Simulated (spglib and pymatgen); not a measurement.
**AlCuBr4 in P-42c**

Space group P-42c (No. 112); a = 5.7447 Å, b = 5.7447 Å, c = 10.5652 Å, α = 90.00°, β = 90.00°, γ = 90.00°

| atom | site | symmetry | x | y | z |
|---|---|---|---|---|---|
| Al | 2b | 222. | 0.5000 | 0.0000 | 0.2500 |
| Cu | 2f | -4.. | 0.5000 | 0.5000 | 0.5000 |
| Br | 8n | 1 | 0.2605 | 0.2321 | 0.1263 |

In the conventional cell, repeated periodically, the Cu atom at (0.5000, 0.5000, 0.5000) of the first cell is removed; no atom relaxes.

Q: What space group results, and how do the sites split?

A: Tetragonal, point group -4 (order 4, from 8), Pearson symbol tP11. Geometry alone; nothing is said of energy. Sites in one of the equivalent settings:

Space group P-4 (No. 81); a = b = 5.7447 Å, c = 10.5652 Å, α = β = γ = 90.00°

```tsv
atom	site	symmetry	x	y	z
Al	2g	2..	0.5000	0.0000	0.2500
Cu	1c	-4..	0.5000	0.5000	0.0000
Br	4h	1	0.2605	0.2321	0.1263
Br	4h	1	0.2321	0.2605	0.6263
```

Coordinates from mp-1102536 of the Materials Project (computed, not measured). Worked out with spglib and pymatgen to 0.01 Å.
